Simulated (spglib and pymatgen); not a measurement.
**HfIr: one structure**

An unreduced description of a crystal follows.

```xyz
8
Lattice="-4.4264 -5.9278 -0.5133 -3.0705 -5.1635 -3.1160 6.3752 -3.5722 -1.2616" Properties=species:S:1:pos:R:3 pbc="T T T"
Hf    -3.1256   -11.5763    -4.0989
Hf    -2.6019    -4.0636    -1.6196
Hf    -1.6275    -8.8136    -2.5071
Hf    -4.1000    -6.8263    -3.2114
Ir     1.1347    -8.5258    -2.7504
Ir    -1.4614    -5.9363    -3.3423
Ir    -0.4870   -10.6863    -4.2297
Ir     0.1602    -3.7757    -1.8630
```

Task: Reduce this cell to its standard setting and name the space group.

Result: Orthorhombic, point group mmm, Pearson symbol oP4; the primitive cell holds 4 atoms. Sites, in one of the equivalent choices of origin:

Space group Pmma (No. 51); a = 4.637 Å, b = 3.033 Å, c = 4.929 Å, α = β = γ = 90.00°

```
atom  site  symmetry       x       y       z
----  ----  --------  ------  ------  ------
Hf      2f       mm2  0.2500  0.5000  0.2691
Ir      2e       mm2  0.7500  0.0000  0.2057
```

Structure: Materials Project mp-1018055, relaxed with DFT. By spglib and pymatgen, symprec 0.01 Å.
